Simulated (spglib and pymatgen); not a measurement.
**TbInCo2 in Pmma**

```cif
data_Co4In2Tb2
_chemical_formula_sum 'Tb2 In2 Co4'
_space_group_name_H-M_alt 'Pmma'
_space_group_IT_number 51
_space_group_name_Hall '-P 2a 2a'
_cell_length_a 5.04367
_cell_length_b 4.02689
_cell_length_c 7.16322
_cell_angle_alpha 90.000
_cell_angle_beta 90.000
_cell_angle_gamma 90.000
loop_
_space_group_symop_operation_xyz
  'x, y, z'
  '-x, -y, -z'
  '-x+1/2, -y, z'
  'x+1/2, y, -z'
  'x+1/2, -y, -z'
  '-x+1/2, y, z'
  '-x, y, -z'
  'x, -y, z'
loop_
_atom_site_label
_atom_site_type_symbol
_atom_site_symmetry_multiplicity
_atom_site_Wyckoff_symbol
_atom_site_fract_x
_atom_site_fract_y
_atom_site_fract_z
_atom_site_occupancy
Tb1 Tb 2 f 0.25000 0.50000 0.27882 1
In1 In 2 e 0.25000 0.00000 0.65144 1
Co1 Co 2 f 0.75000 0.50000 0.08930 1
Co2 Co 2 a 0.00000 0.00000 0.00000 1
```

Q: What layers does a cut along (110) meet, and what is the surface unit cell?

A: Surface mesh 6.454 Å × 7.163 Å, angle 90.0°, area 46.23 Å². The stacking repeats (up to a lateral shift) every 3.147 Å. Layers (atoms within 0.1 Å grouped), per mesh:

| layer | height (Å) | atoms | gap to next (Å) |
|---|---|---|---|
| 1 | 0.00 | Co | 0.79 |
| 2 | 0.79 | Co Tb In | 0.79 |
| 3 | 1.57 | Co | 0.79 |
| 4 | 2.36 | Co In Tb | 0.79 |

Structure: Materials Project mp-20346, relaxed with DFT. Analysis: spglib and pymatgen, 0.01 Å.
